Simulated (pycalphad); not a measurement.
Source of the numbers: pycalphad with the COST 507 light-alloy database (1999); pressure 1 atm. The database dates from 1999; later assessments differ in places, in temperatures and in the compounds included. Phase fractions are per mole of atoms.

### Question
Give the equilibrium state of Sn-71.4Al (at.%) at 127 °C.

### Answer
fcc, fraction 0.713, with >99.99 Al at.%; bct (Sn), fraction 0.287, with 0.22 Al at.%.

### Question
Give the equilibrium state of Sn-71.4Al (at.%) at 487 °C.

### Answer
fcc, fraction 0.625, with 99.88 Al at.%; liquid, fraction 0.375, with 24.0 Al at.%.
